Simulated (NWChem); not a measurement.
```
                   SMILES    formula  geometry optimised at
-  ----------------------  ---------  ---------------------
A  [Ti](=[NH])([OH])[NH2]    TiN2H4O    PBE-D3(BJ)/def2-SVP
B    C([C@@H]([SiH3])F)Cl  C2H6ClFSi          PBE0/def2-SVP
C               CCB(Cl)Cl   C2H5BCl2          PBE0/def2-SVP
D   [Cl][GeH]([Cl])[SiH3]  GeSiH4Cl2    PBE-D3(BJ)/def2-SVP
```

Rank by dipole moment, lowest first, as NWChem gives it at LRC-wPBEh/6-31G*. Flexible species stand in one conformer each, which need not be the lowest.

A (0.73 D), C (1.72 D), B (2.60 D), D (3.04 D)
